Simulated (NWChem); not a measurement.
```
                  SMILES    formula       geometry optimised at
-  ---------------------  ---------  --------------------------
A       [SiH3][Mg][SiH3]    MgSi2H6         PBE-D3(BJ)/def2-SVP
B      FC(F)[SiH2][SiH3]   CH6F2Si2  B3LYP/6-31G* (spherical d)
C  [SiH3][GeH]([Cl])[Cl]  GeSiH4Cl2         PBE-D3(BJ)/def2-SVP
D     [Be]([F])[O][SiH3]   BeSiH3OF         PBE-D3(BJ)/def2-SVP
```

Rank by dipole moment, lowest first, as NWChem gives it at B97-D/6-31G*. Flexible species stand in one conformer each, which need not be the lowest.

A (0.00 D), D (1.03 D), B (1.41 D), C (2.86 D)
